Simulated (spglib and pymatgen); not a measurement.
Space group C2/c (No. 15); a = 7.5948 Å, b = 7.3827 Å, c = 7.4579 Å, α = γ = 90.00°, β = 91.07°

| atom | site | symmetry | x | y | z |
|---|---|---|---|---|---|
| La | 8f | 1 | 0.2360 | 0.0358 | 0.1940 |
| Be | 8f | 1 | 0.0302 | 0.2822 | 0.4699 |
| O | 4e | 2 | 0.0000 | 0.2470 | 0.2500 |
| O | 4b | -1 | 0.0000 | 0.5000 | 0.0000 |
| O | 8f | 1 | 0.4000 | 0.3438 | 0.0840 |
| O | 4d | -1 | 0.2500 | 0.2500 | 0.5000 |

### Question
How many optical modes are there at Γ, of which symmetry, and which show in IR and Raman spectra?

### Answer
Point group 2/m, 18 atoms in the primitive cell, 54 modes. Γ = 10Ag + 11Bg + 16Au + 17Bu. Acoustic: Au + 2Bu. IR active: 15Au + 15Bu. Raman active: 10Ag + 11Bg. Silent: none. (Labels as in phonopy's character tables, standard setting.)

Coordinates from mp-28072 of the Materials Project (computed, not measured). By spglib and pymatgen, symprec 0.01 Å.
